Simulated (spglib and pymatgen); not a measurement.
Space group Immm (No. 71); a = 4.1561 Å, b = 4.1769 Å, c = 23.8043 Å, α = β = γ = 90.00°

| atom | site | symmetry | x | y | z |
|---|---|---|---|---|---|
| Pr | 4j | mm2 | 0.5000 | 0.0000 | 0.1504 |
| Pr | 2a | mmm | 0.0000 | 0.0000 | 0.0000 |
| Ni | 4i | mm2 | 0.0000 | 0.0000 | 0.2485 |
| Ni | 4j | mm2 | 0.0000 | 0.5000 | 0.0991 |
| Ge | 4j | mm2 | 0.0000 | 0.5000 | 0.1993 |
| Ge | 4i | mm2 | 0.0000 | 0.0000 | 0.4462 |

### Question
Describe the stacking of atomic layers parallel to (011) and the surface mesh of an ideal cut.

### Answer
Surface mesh 4.156 Å × 12.261 Å, angle 99.8°, area 50.22 Å². The stacking repeats (up to a lateral shift) every 4.114 Å. Layers (atoms within 0.1 Å grouped), per mesh:

| layer | height (Å) | atoms | gap to next (Å) |
|---|---|---|---|
| 1 | 0.00 | Pr | 0.40 |
| 2 | 0.40 | Ni | 0.21 |
| 3 | 0.62 | Ge | 0.41 |
| 4 | 1.03 | Ni | 0.19 |
| 5 | 1.22 | Ge | 0.44 |
| 6 | 1.66 | Ge | 0.19 |
| 7 | 1.85 | Ni | 0.41 |
| 8 | 2.26 | Ge | 0.21 |
| 9 | 2.47 | Ni | 0.40 |
| 10 | 2.88 | Pr | 0.62 |
| 11 | 3.50 | Pr | 0.62 |

Structure: Materials Project mp-1103090, relaxed with DFT. By spglib and pymatgen, symprec 0.01 Å.
